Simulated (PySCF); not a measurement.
Gas-phase reaction: H3SiCCH + 2 SiH + 2 C2H6 → 3 vinylsilane

Method: PySCF energies plus ideal-gas RRHO corrections (1 bar). † marks an energy on the PBE0/def2-TZVP geometry and frequencies; other levels use their own. CCSD(T) freezes the core. Open shells (unrestricted): SiH (multiplicity 2, electronic degeneracy 4); the rest are closed-shell singlets. Spin-orbit splitting is ignored; it lowers the true energy and changes the entropy of SiH. CCSD(T) isn't extrapolated to the basis-set limit; its ΔH°(298 K) is -479.3 kJ in def2-SVP and -513.7 kJ in def2-TZVPP. The harmonic model lacks anharmonicity and excited electronic states, which grow with temperature; levels with a mode under 35 cm⁻¹ are left out. Internal rotation in C2H6, vinylsilane is treated as a harmonic vibration of one conformer, which makes the entropy rough.

ΔH° and ΔS° at 298 K: CCSD(T)/def2-SVP† -479 kJ, -261 J/K; PBE/def2-TZVP† -520 kJ, -261 J/K; PBE0/def2-SVP† -517 kJ, -261 J/K; PBE0/def2-TZVP -522 kJ, -261 J/K; LDA/def2-TZVP† -604 kJ, -261 J/K.

With the heat capacities included, give log10 K (1 bar) at 800, 1000, 1400, 1800, 2500 K from CCSD(T)/def2-SVP†, PBE/def2-TZVP†, PBE0/def2-SVP†, PBE0/def2-TZVP, LDA/def2-TZVP†.


```
T (K)  CCSD(T)/def2-SVP†  PBE/def2-TZVP†  PBE0/def2-SVP†  PBE0/def2-TZVP  LDA/def2-TZVP†
-----  -----------------  --------------  --------------  --------------  --------------
800                 17.9            20.6            20.4            20.7            26.1
1000                11.9            14.0            13.8            14.1            18.4
1400                 5.1             6.6             6.5             6.7             9.7
1800                 1.4             2.6             2.5             2.6             5.0
2500                -2.1            -1.2            -1.3            -1.2             0.5
```
